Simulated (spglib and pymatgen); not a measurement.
## Ba2NCl structure problem

```cif
data_Ba6Cl3N3
_chemical_formula_sum 'Ba6 N3 Cl3'
_space_group_name_H-M_alt 'R-3m :H'
_space_group_IT_number 166
_space_group_name_Hall '-R 3 2"'
_cell_length_a 4.13226
_cell_length_b 4.13226
_cell_length_c 22.94382
_cell_angle_alpha 90.000
_cell_angle_beta 90.000
_cell_angle_gamma 120.000
loop_
_atom_site_label
_atom_site_type_symbol
_atom_site_symmetry_multiplicity
_atom_site_Wyckoff_symbol
_atom_site_fract_x
_atom_site_fract_y
_atom_site_fract_z
_atom_site_occupancy
Ba1 Ba 6 c 0.00000 0.00000 0.23145 1
N1 N 3 b 0.00000 0.00000 0.50000 1
Cl1 Cl 3 a 0.00000 0.00000 0.00000 1
```

Which lines does a powder of this crystal give with neutron radiation (λ = 1.5401 Å)?

Simulated powder pattern, neutron, λ = 1.5401 Å (kinematic, ideal powder, no thermal factors, coherent scattering alone; the 30 strongest lines at most, above 1 %, up to 2θ = 90°):

| 2θ (°) | I/Imax (%) | hkl |
|---|---|---|
| 23.23 | 8.3 | (0006) |
| 26.05 | 13 | (0 1 -1 2) |
| 29.38 | 100 | (1 0 -1 4) |
| 37.15 | 4.2 | (1 0 -1 7) |
| 40.25 | 45 | (0 1 -1 8) |
| 43.76 | 52 | (1 1 -2 0) |
| 46.99 | 12 | (1 0 -1 10) |
| 47.50 | 7.6 | (0 0 0 12) |
| 50.13 | 12 | (1 1 -2 6) |
| 50.59 | 4.3 | (0 1 -1 11) |
| 51.64 | 3.8 | (2 0 -2 2) |
| 53.59 | 34 | (0 2 -2 4) |
| 57.34 | 6.4 | (1 1 -2 9) |
| 58.22 | 4.1 | (1 0 -1 13) |
| 60.96 | 22 | (2 0 -2 8) |
| 62.24 | 13 | (0 1 -1 14) |
| 66.15 | 7.1 | (0 2 -2 10) |
| 66.56 | 27 | (1 1 -2 12) |
| 69.95 | 4.9 | (1 2 -3 2) |
| 70.69 | 7.4 | (1 0 -1 16) |
| 71.60 | 45 | (2 1 -3 4) |
| 74.33 | 5.3 | (0 0 0 18) |
| 77.57 | 4.9 | (1 1 -2 15) |
| 78.02 | 32 | (1 2 -3 8) |
| 79.16 | 9.7 | (2 0 -2 14) |
| 80.41 | 21 | (3 0 -3 0) |
| 82.73 | 11 | (2 1 -3 10) |
| 85.10 | 5.9 | (3 0 -3 6)+(0 3 -3 6) |
| 85.46 | 4.2 | (1 2 -3 11) |
| 86.97 | 5.9 | (0 2 -2 16) |

Coordinates from mp-1018099 of the Materials Project (computed, not measured). Analysis: spglib and pymatgen, 0.01 Å.
